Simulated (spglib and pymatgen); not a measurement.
## BaIn4: one structure

```cif
data_Ba2In8
_chemical_formula_sum 'Ba2 In8'
_space_group_name_H-M_alt 'I4/mmm'
_space_group_IT_number 139
_space_group_name_Hall '-I 4 2'
_cell_length_a 5.02968
_cell_length_b 5.02968
_cell_length_c 12.06768
_cell_angle_alpha 90.000
_cell_angle_beta 90.000
_cell_angle_gamma 90.000
loop_
_atom_site_label
_atom_site_type_symbol
_atom_site_symmetry_multiplicity
_atom_site_Wyckoff_symbol
_atom_site_fract_x
_atom_site_fract_y
_atom_site_fract_z
_atom_site_occupancy
Ba1 Ba 2 a 0.00000 0.00000 0.00000 1
In1 In 4 d 0.00000 0.50000 0.25000 1
In2 In 4 e 0.00000 0.00000 0.38221 1
```

Question: Which lines does a powder of this crystal give with Cu Kα radiation (λ = 1.54184 Å)?

Answer: Simulated powder pattern, Cu Kα, λ = 1.54184 Å (kinematic, ideal powder, no thermal factors, no anomalous dispersion; the 30 strongest lines at most, above 1 %, up to 2θ = 90°):

```
2θ (°)  I/Imax (%)       hkl
------  ----------  --------
14.68          5.7     (002)
19.12          3.2     (101)
25.04          8.5     (110)
28.41           53     (103)
29.15          100     (112)
29.61          2.9     (004)
35.70           70     (200)
39.16           33     (114)
41.50           28     (105)
46.24           28     (213)
47.04          3.2     (204)
51.38           24     (220)
52.25           12     (116)
55.87           23     (215)
59.76          6.3     (303)
60.17           25     (312)
61.47          6.6     (008)
66.45           13     (314)
68.09          6.2     (305)
71.60          7.3     (323)
73.16           16     (208)
75.63          7.5     (400)
76.33          7.5     (316)
79.33          8.0     (325)
82.66          5.0     (413)
83.02          4.9     (332)
84.16           11     (228)
84.85          6.8  (1 1 10)
86.54           11     (420)
88.64          3.0     (334)
```

Coordinates from mp-22687 of the Materials Project (computed, not measured). By spglib and pymatgen, symprec 0.01 Å.
